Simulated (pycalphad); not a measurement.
An equivalent pycalphad script:

```python
from pycalphad import Database, equilibrium, calculate, variables as v
import numpy as np
db = Database('COST507.tdb')
comps = ['CU', 'NI', 'VA']
phases = ['FCC_A1', 'LIQUID']
eq = equilibrium(db, comps, phases, {v.X('NI'): 0.1072, v.T: np.arange(1950, 499, -50), v.P: 101325, v.N: 1}, output=['HM', 'SM'])
```

All values are pycalphad results on the COST 507 light-alloy database (1999) (1 atm), not direct measurements. The database dates from 1999; later assessments differ in places, in temperatures and in the compounds included. Phase fractions are per mole of atoms. Diffusion is slow at the low end, where real alloys seldom reach equilibrium.

Results at three of the temperatures:

```
T = 1600.00 K, P = 101325 Pa, N = 1 mol of atoms
G = -95068 J/mol, H = 52186 J/mol, S = 92.03 J/(mol K)  (SER reference)
chemical potentials (J/mol): Cu -93615, Ni -107166
phase             fraction      x(Cu)      x(Ni)
LIQUID              1.0000     0.8928     0.1072
```

```
T = 750.00 K, P = 101325 Pa, N = 1 mol of atoms
G = -32011 J/mol, H = 12700 J/mol, S = 59.61 J/(mol K)  (SER reference)
chemical potentials (J/mol): Cu -31619, Ni -35273
phase             fraction      x(Cu)      x(Ni)
FCC_A1              1.0000     0.8928     0.1072
```

```
T = 550.00 K, P = 101325 Pa, N = 1 mol of atoms
G = -20891 J/mol, H = 7274 J/mol, S = 51.21 J/(mol K)  (SER reference)
chemical potentials (J/mol): Cu -20820, Ni -21483
phase             fraction      x(Cu)      x(Ni)
FCC_A1              1.0000     0.8928     0.1072
```

Changes of the phase set, refined by bisection:

| T (K) | phases above | phases below |
|---|---|---|
| 1419.8 | liquid | fcc + liquid |
| 1399.3 | fcc + liquid | fcc |

FCC_A1 is fcc.
